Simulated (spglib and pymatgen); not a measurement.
Space group P4/nmm, origin choice 1 (No. 129); a = 3.974 Å, b = 3.974 Å, c = 15.604 Å, α = 90.00°, β = 90.00°, γ = 90.00°

```
atom  site  symmetry       x       y       z
----  ----  --------  ------  ------  ------
Sr      2c       4mm  0.0000  0.5000  0.3178
Sr      2c       4mm  0.0000  0.5000  0.0888
Fe      2c       4mm  0.5000  0.0000  0.1920
Br      2c       4mm  0.5000  0.0000  0.4092
O       2c       4mm  0.5000  0.0000  0.0694
O       4f      2mm.  0.0000  0.0000  0.2134
```

Question: List the spots of the zero-order Laue zone for the beam along [210].

Answer: one of each Friedel pair, out to 0.65 1/Å (kinematic intensities, thin crystal, no double diffraction; above 0.5 % of the strongest):

| hkl | g (1/Å) | d (Å) | I (%) |
|---|---|---|---|
| 001 | 0.064 | 15.604 | 24 |
| 002 | 0.128 | 7.802 | 46 |
| 003 | 0.192 | 5.201 | 2.2 |
| 004 | 0.256 | 3.901 | 47 |
| 006 | 0.385 | 2.601 | 24 |
| 007 | 0.449 | 2.229 | 33 |
| 008 | 0.513 | 1.951 | 100 |
| 009 | 0.577 | 1.734 | 7.7 |
| 1 -2 2 | 0.577 | 1.733 | 0.6 |
| 1 -2 -2 | 0.577 | 1.733 | 0.6 |
| 1 -2 4 | 0.618 | 1.617 | 89 |
| 1 -2 -4 | 0.618 | 1.617 | 89 |
| 0 0 10 | 0.641 | 1.560 | 85 |
| 1 -2 5 | 0.647 | 1.544 | 2.6 |
| 1 -2 -5 | 0.647 | 1.544 | 2.6 |

Structure: Materials Project mp-556507, relaxed with DFT. (spglib and pymatgen; tolerance 0.01 Å.)
